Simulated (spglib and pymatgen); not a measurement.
# HoCuSb₂ in P4/nmm

Space group P4/nmm, origin choice 1 (No. 129); a = b = 4.2849 Å, c = 9.7975 Å, α = β = γ = 90.00°

```csv
atom,site,symmetry,x,y,z
Ho,2c,4mm,0.5000,0.0000,0.2475
Cu,2b,-4m2,0.5000,0.5000,0.5000
Sb,2c,4mm,0.0000,0.5000,0.3417
Sb,2a,-4m2,0.0000,0.0000,0.0000
```

Task: Generate every atomic position in the conventional cell.

Result: 8 atoms, in fractional coordinates:

```csv
atom,x,y,z
Ho,0.0000,0.5000,0.7525
Ho,0.5000,0.0000,0.2475
Cu,0.0000,0.0000,0.5000
Cu,0.5000,0.5000,0.5000
Sb,0.0000,0.5000,0.3417
Sb,0.5000,0.0000,0.6583
Sb,0.0000,0.0000,0.0000
Sb,0.5000,0.5000,0.0000
```

The structure is the DFT-relaxed one (GGA, GGA+U or r2SCAN) of Materials Project entry mp-21015. Worked out with spglib and pymatgen to 0.01 Å.
